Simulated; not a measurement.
# How fast states decay through Mg2PCl, part 2 of 2

A new crystal, Mg2PCl: structure, gap and complex bands. It is built by putting P for N in the Mg2NCl structure of space group R-3m, with the volume rescaled by atomic radii. The parent structure comes from the Materials Project.

LDA DFT, plane waves, PAW files (the session's first sound run).

So far, gap on the k-mesh (eV): step 3 (the bulk crystal and its band edges, LDA) 0.930; step 4 (complex bands, plane (110), k-mesh 12×12×12, LDA) 0.931; step 5 (complex bands, plane (001), LDA) 0.930; step 6 (PBE) 1.17.

The structure was built from a prototype and need not be the compound's stable phase.

**7. Complex bands at another level**

This step: PBE DFT, plane waves, PAW files; complex bands by layer matching along the plane's normal.

The complex bands at that level, over its own gap, at (0, 0) and (-0.5, -0.5).

input.yaml

```yaml
crystal:
  lattice:
    - [6.466382194, 0.0, 0.0]
    - [-2.256973407, 6.220082716, 0.0]
    - [-1.128486704, 3.110041358, 1.910134331]
  atoms:
    - { symbol: Mg, position: [0.6971835996, 0.2323945332, 0.0] }
    - { symbol: Mg, position: [0.3028164004, 0.7676054668, 0.0] }
    - { symbol: P, position: [0.5, 0.5, 0.0] }
    - { symbol: Cl, position: [0.0, 0.0, 0.0] }
kpoints:
  mp_grid: { grid: [12, 12, 12] }
scf:
  occupations: { method: fixed }
hamiltonian:
  xc: pbe
output:
  eigenvalues: true
  transmission:
    leads: [[0, 0]]
    kpoints: [[0.0, 0.0], [-0.5, -0.5]]
    e_range: [-1.0, 2.17]
    de: 0.08
```

Launch:

```
> dft run input.yaml --threads 2 --pin off --max-ram 4096MiB --backend cpu --events-out ev --progress --plain --runs-dir out
```

Run time: 60 s. Hardware: 2 threads of Intel Xeon Platinum 8259CL at 2.50GHz (Skylake/Cascade Lake), shared host; peak memory 1 GiB.

Numbers from this step:

| Property | Result |
| --- | --- |
| free energy | -5686.7985 eV |
| Fermi energy | 6.847 eV |
| gap on the k-mesh | 1.166 eV |
| level to which the leads are filled | 0.5830 eV from the Fermi level |
| decay constant at the filling level, zone centre | 0.1353 Å⁻¹ |
| decay constant at the filling level, slowest listed point | 0.1353 Å⁻¹ |

K parallel (0, 0); values up to 1.5 1/Å, a degenerate pair printed once or twice; energies at which all values exceed this have no row. Table of Im kz of the slowest decaying states by energy, zero at the highest filled level on the SCF mesh:

```
energy (eV)  decay 1 (Å⁻¹)  decay 2 (Å⁻¹)  decay 3 (Å⁻¹)  decay 4 (Å⁻¹)
      -1.00         0.0485          0.308          0.359          0.389
      -0.84         0.0918          0.354          0.384          0.525
      -0.76          0.106          0.351          0.382          0.542
      -0.60          0.127          0.345          0.375          0.565
      -0.52          0.135          0.341          0.372          0.573
      -0.36          0.148          0.332          0.364          0.584
      -0.28          0.153          0.327          0.360          0.589
      -0.12          0.161          0.316          0.350          0.594
      -0.04          0.165          0.310          0.344          0.596
       0.12         0.0688          0.160          0.169          0.297
       0.28          0.102          0.171          0.247          0.281
       0.36          0.113          0.170          0.273          0.281
       0.52          0.130          0.168          0.255          0.293
       0.60          0.135          0.165          0.245          0.283
       0.76          0.140          0.154          0.225          0.263
       0.84          0.137          0.145          0.216          0.253
       1.00          0.114          0.114          0.205          0.233
       1.16         0.0234         0.0468          0.202          0.216
       1.24          0.203          0.208          0.560          0.573
       1.40          0.195          0.204          0.549          0.569
       1.48          0.189          0.205          0.542          0.565
       1.64          0.177          0.206          0.529          0.539
       1.72          0.171          0.207          0.522          0.526
       1.88          0.157          0.207          0.501          0.505
       1.96          0.149          0.206          0.489          0.496
       2.12          0.132          0.205          0.464          0.476
```

K parallel (0, 0). Table of Re kz of states that move upwards by energy, zero at the highest filled level on the SCF mesh:

```
energy (eV)  channel 1 (Å⁻¹)  channel 2 (Å⁻¹)
      -1.00           -0.504           -0.240
      -0.92           -0.475           -0.228
      -0.84           -0.447           -0.215
      -0.76           -0.421           -0.202
      -0.68           -0.394           -0.188
      -0.60           -0.367           -0.175
      -0.52           -0.339           -0.161
      -0.44           -0.310           -0.146
      -0.36           -0.280           -0.130
      -0.28           -0.246           -0.113
      -0.12           -0.160          -0.0721
      -0.04          -0.0924          -0.0410
       0.04                -                -
       0.12                -                -
       0.20                -                -
       0.28                -                -
       0.36                -                -
       0.44                -                -
       0.52                -                -
       0.60                -                -
       0.68                -                -
       0.76                -                -
       0.84                -                -
       0.92                -                -
       1.00                -                -
       1.08                -                -
       1.16                -                -
       1.24            -1.56           0.0674
       1.40            -1.48            0.140
       1.48            -1.45            0.167
       1.56            -1.42            0.191
       1.64            -1.40            0.213
       1.72            -1.37            0.234
       1.80            -1.35            0.254
       1.88            -1.33            0.273
       1.96            -1.30            0.292
       2.04            -1.28            0.309
       2.12            -1.26            0.327
```

K parallel (-0.5, -0.5); values up to 1.5 1/Å, a degenerate pair printed once or twice; energies at which all values exceed this have no row. Im kz of the slowest decaying states against energy, zero at the highest filled level on the SCF mesh:

```
energy (eV)  decay 1 (Å⁻¹)  decay 2 (Å⁻¹)  decay 3 (Å⁻¹)  decay 4 (Å⁻¹)
      -1.00          0.111          0.122          0.511          0.696
      -0.76          0.208          0.230          0.503          0.702
      -0.52          0.107          0.245          0.281          0.494
      -0.36          0.140          0.257          0.303          0.488
      -0.12          0.173          0.261          0.324          0.479
      -0.04          0.181          0.260          0.329          0.476
       0.12          0.194          0.253          0.336          0.469
       0.36          0.209          0.235          0.340          0.458
       0.60          0.206          0.219          0.339          0.445
       0.76          0.179          0.224          0.335          0.436
       1.00          0.118          0.228          0.325          0.421
       1.24          0.230          0.311          0.404          0.622
       1.48          0.229          0.291          0.385          0.602
       1.64          0.226          0.275          0.371          0.587
       1.88          0.221          0.245          0.346          0.563
       2.12          0.206          0.213          0.316          0.536
```

At the listed wavevectors the last open channel is at -0.04 eV and the next at +1.24 eV on the grid. At +0.60 eV, the grid energy nearest the filling level (the middle of the gap on the SCF mesh), the slowest state at the listed wavevectors decays with κ = 0.135 Å⁻¹, its amplitude falling by e over 7.4 Å; the first such run, plane (110), gave 0.116 Å⁻¹.

**8. Outcome**

```json
{"band gap": "0.930 eV", "least decay constant at mid-gap, normal to (110)": "0.116 Å⁻¹", "least decay constant at mid-gap, normal to (001)": "0.131 Å⁻¹", "least decay constant, PBE": "0.135 Å⁻¹"}
```

What this shows: With LDA, the slowest decay at the wavevectors tried is κ = 0.116 Å⁻¹, normal to (110). Through such a film the transmission near mid-gap falls as exp(−2κd), a factor of ten every 9.9 Å. The directions tried decay at nearly the same rate. A free electron under a barrier of half the gap would need a mass of 0.11 mₑ to decay at this rate. With PBE the gap goes from 0.930 to 1.17 eV and the decay constant, over the first 2 listed wavevectors (which shift with the band edges), from 0.116 to 0.135 Å⁻¹. The compound is made up by substitution; its stability against other phases and against distortions of the cell's symmetry was not tested. A semilocal functional narrows gaps, so real decay constants are likely larger.

[Logs are printed without paths, hosts, clocks, repeated set-up lines and the standing remarks that a program may print on its own settings, such as how far it seeks lower states.]

[Hosts, paths, dates, database ids (printed as entryN), source tags and the programs' standing remarks are cut or masked in the printed files.]

[New means built here by substitution; the compound itself may be known and measured.]
